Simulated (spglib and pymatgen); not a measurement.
# KV3O8: one structure

An unreduced description of a crystal follows.

```cif
data_K2O16V6
_chemical_formula_sum 'K2 O16 V6'
_space_group_name_H-M_alt 'P 1'
_space_group_IT_number 1
_cell_length_a 11.37140
_cell_length_b 11.97665
_cell_length_c 8.54351
_cell_angle_alpha 135.508
_cell_angle_beta 123.367
_cell_angle_gamma 24.547
loop_
_space_group_symop_operation_xyz
  'x, y, z'
loop_
_atom_site_label
_atom_site_type_symbol
_atom_site_fract_x
_atom_site_fract_y
_atom_site_fract_z
_atom_site_occupancy
K1 K 0.82907 0.84217 0.81022 1
K2 K 0.03487 0.13637 0.18482 1
O1 O 0.54617 0.47487 0.36172 1
O2 O 0.10957 0.39907 0.09072 1
O3 O 0.10957 0.72427 0.41592 1
O4 O 0.76417 0.90707 0.50962 1
O5 O 0.31777 0.50367 0.63332 1
O6 O 0.31777 0.20327 0.33292 1
O7 O 0.54617 0.77527 0.66212 1
O8 O 0.09977 0.07147 0.48542 1
O9 O 0.67487 0.67897 0.26872 1
O10 O 0.23717 0.93407 0.82422 1
O11 O 0.75437 0.57947 0.90432 1
O12 O 0.75437 0.25427 0.57912 1
O13 O 0.18907 0.66477 0.09152 1
O14 O 0.62677 0.04447 0.17082 1
O15 O 0.67487 0.31377 0.90352 1
O16 O 0.18907 0.29957 0.72632 1
V1 V 0.17397 0.19367 0.75532 1
V2 V 0.68997 0.78487 0.23972 1
V3 V 0.17397 0.80087 0.36252 1
V4 V 0.68997 0.17767 0.63252 1
V5 V 0.28397 0.38727 0.32382 1
V6 V 0.57997 0.59127 0.67122 1
```

Find the space group, the conventional cell and the occupied Wyckoff positions.

Monoclinic, point group 2/m, Pearson symbol mP24; the primitive cell holds 24 atoms. Sites, in one of the equivalent choices of origin:

Space group P2₁/m (No. 11); a = 4.9985 Å, b = 8.3934 Å, c = 7.6720 Å, α = 90.00°, β = 98.14°, γ = 90.00°

```tsv
atom	site	symmetry	x	y	z
K	2e	m	0.0402	0.2500	0.9373
V	4f	1	0.5534	0.0536	0.3114
V	2e	m	0.0717	0.2500	0.4237
O	4f	1	0.3166	0.0874	0.4942
O	2e	m	0.1181	0.7500	0.4233
O	4f	1	0.8786	0.0998	0.2644
O	4f	1	0.4185	0.5674	0.1614
O	2e	m	0.4057	0.2500	0.2379
```

Coordinates from mp-19172 of the Materials Project (computed, not measured). By spglib and pymatgen, symprec 0.01 Å.
